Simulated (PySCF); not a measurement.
Ligands exchanged one at a time, Si F-Cl. All species are isolated molecules in the gas phase. Strings in code marks are SMILES.

The four lowest singlet excitations (Tamm–Dancoff). These are PySCF with ωB97X-D3(BJ)/def2-TZVP // PBE0-D3(BJ)/def2-TZVP values and carry that method's errors. Excitations are Tamm–Dancoff values on a coarser integration grid. The basis has no diffuse functions, so Rydberg states are missing or too high.

| state | energy (eV) | wavelength (nm) | oscillator strength |
|---|---|---|---|
| S1 | 8.45 | 147 | 0.000 |
| S2 | 8.78 | 141 | 0.031 |
| S3 | 8.78 | 141 | 0.031 |
| S4 | 9.31 | 133 | 0.000 |

### Question
Which member gives these states?
A. `F[Si](F)(F)Cl`
B. `F[Si](F)(Cl)Cl`
C. `F[Si](Cl)(Cl)Cl`
D. `Cl[Si](Cl)(Cl)Cl`

### Answer
C, `F[Si](Cl)(Cl)Cl`
